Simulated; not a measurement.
Unnamed-code run on MgH2 (Cmm2, 6 atoms in the cell): self-consistent single point.

Level of theory: PBE (plane waves, PAW; the unnamed code).

```xyz
6
Lattice="4.5336 0.0000 0.0000 0.0000 4.5336 0.0000 0.0000 0.0000 3.0291" Properties=species:S:1:pos:R:3 pbc="T T T"
Mg     0.0000     0.0000     0.0500
Mg     2.2668     2.2668     1.5145
H      1.3782     1.3782     0.0000
H      3.6450     0.8886     1.5145
H      0.8886     3.6450     1.5145
H      3.1554     3.1554     0.0000
```

Reference input (self-consistent single point, DFT, PBE, plane waves, default PAW files): basis.ecutwfc = 420 eV; kpoints.mp_grid.grid = 6 6 8; hamiltonian.xc = pbe; hamiltonian.pseudopotentials = {kind: paw} (the program's default PAW files); scf.occupations.method = fermi_dirac; scf.occupations.width = 0.01 eV. This run's input differs from it in these lines:

Input for the unnamed code:
```diff
@@ -16,3 +16,3 @@
 kpoints:
-  mp_grid: { grid: [6, 6, 8] }
+  mp_grid: { grid: [4, 4, 6] }
 hamiltonian:
```

The program printed (abridged):

```
SCF iter   1: F=—  HF=-3912.177683 eV  |F-HF|=—  |Δ(HF+E_count)|=         —  Δρ=4.56e-4  dr2=5.75e-5  ethr=1.77e-3  ⟨swp⟩=6.1  Hψ=2523  notcnv=0
all-band conjugate gradients solve this SCF's bands
preconditioner: auto → none
SCF iter   2: F=—  HF=-3912.177370 eV  |F-HF|=—  |Δ(HF+E_count)|=   3.13e-4  Δρ=2.37e-4  dr2=1.17e-5  ethr=2.40e-7  ⟨swp⟩=2.6  Hψ=1217  notcnv=0  defer=48
   [... lines left out ...]
SCF iter   4: F=—  HF=-3912.177427 eV  |F-HF|=—  |Δ(HF+E_count)|=   1.99e-5  Δρ=2.02e-5  dr2=8.94e-8  ethr=9.41e-9  ⟨swp⟩=2.0  Hψ=790  notcnv=0  defer=48
iter 5 did not close the SCF: its close was put off for the readings that it lacked (scf_convergence_deferred on its scf_iter line)
SCF iter   5: F=-3912.177427 eV  HF=-3912.177427 eV  |F-HF|=1.11e-8  |Δ(HF+E_count)|=   1.21e-7  Δρ=4.28e-6  dr2=1.59e-8  ethr=3.72e-10  ⟨swp⟩=2.0  Hψ=790  notcnv=0  defer=48
SCF iter   6: F=-3912.177427 eV  HF=-3912.177427 eV  |F-HF|=3.18e-12  |Δ(HF+E_count)|=   3.99e-9  Δρ=7.74e-7  dr2=1.48e-10  ethr=6.61e-11  ⟨swp⟩=4.9  Hψ=2085  notcnv=0
SCF 1 converged in 6 iterations: F = -3912.177427 eV  dr2 = 1.48e-10
Free energy (F): -3912.177427 eV
Internal energy: -3912.177427 eV  (E = F + TS)
E sigma→0 (E₀):  -3912.177427 eV
Fermi energy:    3.609550 eV
--- Forces (eV/Å), atoms counted from 1 ---
  atom   1  Mg     0.00000000     0.00000000    -0.23708857
  atom   2  Mg     0.00000000    -0.00000000     0.00298413
  atom   3  H      0.01347649     0.01347649     0.00862972
  atom   4  H      0.00624141    -0.00624141     0.10842328
  atom   5  H     -0.00624141     0.00624141     0.10842328
  atom   6  H     -0.01347649    -0.01347649     0.00862972
--- Stress (GPa, compression-positive) ---
       -0.487894      -0.037673      -0.000000
       -0.037673      -0.487894       0.000000
       -0.000000       0.000000      -0.857146
  P = ⅓ Tr σ = -0.6110 GPa (-6.110 kbar)
  The stress holds the Pulay correction. Without it, at fixed plane waves, as pw.x and ABINIT print it: P = -0.7319 GPa
```

The run converged in 6 iterations. Against the reference run the free energy is nearly the same (within 1 meV/atom), the pressure hardly changes (-0.62 to -0.61 GPa), the largest force stays at 0.237 eV/Å and the gap on the mesh goes from 3.771 to 3.810 eV.

The starting cell has typed, rounded lattice constants, without a prior relaxation at this level. Its lattice was rescaled by up to half a per cent. One atom was moved a little off its site on purpose. The unnamed code's pressure includes its estimate of the finite-basis (Pulay) stress. Another mesh or the band path of this cell gives a smaller gap, so this value is not converged in the mesh.
